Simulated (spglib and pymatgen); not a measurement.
Total pair distribution g(r) of the ideal crystal, all pairs weighted alike, broadened by a Gaussian of σ = 0.08 Å:

```
r (Å) | g(r)
      2.0 |  0.00
      2.1 |  0.06
      2.2 | ##### 0.69
      2.3 | ################## 2.43
      2.4 | ################### 2.67
      2.5 | ####### 1.03
      2.6 | #### 0.58
      2.7 | # 0.20
      2.8 |  0.06
      2.9 | ### 0.45
      3.0 | ########## 1.42
      3.1 | ##################### 2.91
      3.2 | ############################## 4.15
      3.3 | ################# 2.42
      3.4 | ##### 0.67
      3.5 | ## 0.22
      3.6 | ## 0.33
      3.7 | #### 0.53
      3.8 | ## 0.30
      3.9 | ##### 0.67
      4.0 | ####### 1.04
      4.1 | ######## 1.09
      4.2 | ########## 1.40
      4.3 | ########## 1.40
      4.4 | #### 0.56
      4.5 |  0.06
      4.6 | # 0.11
      4.7 | ##### 0.73
      4.8 | ############ 1.60
      4.9 | ########### 1.57
      5.0 | #### 0.62
      5.1 | ## 0.31
      5.2 | ####### 1.02
      5.3 | ############## 1.98
      5.4 | ############ 1.67
      5.5 | ###### 0.81
      5.6 | ##### 0.68
      5.7 | ######## 1.10
      5.8 | ######### 1.21
      5.9 | ########## 1.36
      6.0 | ########## 1.38
```

**Question.** Which structure gives this pair distribution?
(A) Tb7FeI12, R-3, hexagonal axes (No. 148), a = b = 15.6069 Å, c = 10.8896 Å, α = β = 90.00°, γ = 120.00°
(B) Tb2AlGe3, Pnma (No. 62), a = 6.8091 Å, b = 4.2348 Å, c = 17.8267 Å, α = β = γ = 90.00°
(C) Tb5Ge3C, P6₃/mcm (No. 193), a = b = 8.5458 Å, c = 6.4965 Å, α = β = 90.00°, γ = 120.00°
(D) TbFeGe2, Cmcm (No. 63), a = 4.1724 Å, b = 16.3165 Å, c = 4.3042 Å, α = β = γ = 90.00°

**Answer.** D, TbFeGe2, Cmcm (No. 63), a = 4.1724 Å, b = 16.3165 Å, c = 4.3042 Å, α = β = γ = 90.00°

Other candidates: Tb7FeI12, DFT-relaxed, Materials Project mp-1105605; Tb5Ge3C, DFT-relaxed, Materials Project mp-1105792; Tb2AlGe3, DFT-relaxed, Materials Project mp-571381.

Structure: Materials Project mp-1078707, relaxed with DFT. By spglib and pymatgen, symprec 0.01 Å.
